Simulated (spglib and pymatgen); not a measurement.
## Sr(CdSb)$_{2}$ structure problem

A powder of Sr(CdSb)2 is trigonal.

Simulated powder pattern, Cu Kα, λ = 1.54184 Å (kinematic, ideal powder, no thermal factors, no anomalous dispersion; the 18 strongest lines at most, above 1 %, up to 2θ = 90°):

```tsv
2θ (°)	I/Imax (%)
21.59	30
22.53	12
24.39	65
31.40	91
34.08	11
37.86	100
40.70	57
44.50	12
45.55	12
49.98	24
51.84	20
56.79	21
63.07	20
64.37	22
68.37	17
70.29	22
75.97	11
88.17	16
```

**Question.** Index the lines and give the lattice centring and cell parameters.

**Answer.** Centring P, a = b = 4.753 Å, c = 7.893 Å, α = β = 90.00°, γ = 120.00°. Lines: 21.59° (1 0 -1 0), 22.53° (0002), 24.39° (0 1 -1 1)+(1 0 -1 1), 31.40° (0 1 -1 2)+(1 0 -1 2), 34.08° (0003), 37.86° (1 1 -2 0), 40.70° (0 1 -1 3)+(1 0 -1 3), 44.50° (1 1 -2 2), 45.55° (2 0 -2 1)+(0 2 -2 1), 49.98° (2 0 -2 2)+(0 2 -2 2), 51.84° (1 1 -2 3), 56.79° (2 0 -2 3)+(0 2 -2 3), 63.07° (0 1 -1 5)+(1 0 -1 5), 64.37° (1 2 -3 2)+(2 1 -3 2), 68.37° (3 0 -3 0), 70.29° (1 2 -3 3)+(2 1 -3 3), 75.97° (2 0 -2 5)+(0 2 -2 5), 88.17° (1 2 -3 5)+(2 1 -3 5). The structure behind the pattern has space group P-3m1 (No. 164); the lines alone need not fix it.

Structure: Materials Project mp-7432, relaxed with DFT. (spglib and pymatgen; tolerance 0.01 Å.)
